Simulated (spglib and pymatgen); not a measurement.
```cif
data_Ba8Sn4
_chemical_formula_sum 'Ba8 Sn4'
_space_group_name_H-M_alt 'Pnma'
_space_group_IT_number 62
_space_group_name_Hall '-P 2ac 2n'
_cell_length_a 8.86486
_cell_length_b 5.68967
_cell_length_c 10.68432
_cell_angle_alpha 90.000
_cell_angle_beta 90.000
_cell_angle_gamma 90.000
loop_
_atom_site_label
_atom_site_type_symbol
_atom_site_symmetry_multiplicity
_atom_site_Wyckoff_symbol
_atom_site_fract_x
_atom_site_fract_y
_atom_site_fract_z
_atom_site_occupancy
Ba1 Ba 4 c 0.15321 0.25000 0.92019 1
Ba2 Ba 4 c 0.02067 0.25000 0.32191 1
Sn1 Sn 4 c 0.24949 0.25000 0.60223 1
```

Describe the stacking of atomic layers parallel to (110) and the surface mesh of an ideal cut.

Surface mesh 10.534 Å × 10.684 Å, angle 90.0°, area 112.55 Å². The stacking repeats (up to a lateral shift) every 4.788 Å. Layers (atoms within 0.1 Å grouped), per mesh:

| layer | height (Å) | atoms | gap to next (Å) |
|---|---|---|---|
| 1 | 0.00 | Ba | 0.20 |
| 2 | 0.20 | Ba | 0.63 |
| 3 | 0.83 | Ba | 0.46 |
| 4 | 1.30 | Sn2 | 0.46 |
| 5 | 1.76 | Ba | 0.63 |
| 6 | 2.39 | Ba | 0.20 |
| 7 | 2.59 | Ba | 0.63 |
| 8 | 3.23 | Ba | 0.46 |
| 9 | 3.69 | Sn2 | 0.46 |
| 10 | 4.15 | Ba | 0.63 |

The structure is the DFT-relaxed one (GGA, GGA+U or r2SCAN) of Materials Project entry mp-1981. By spglib and pymatgen, symprec 0.01 Å.
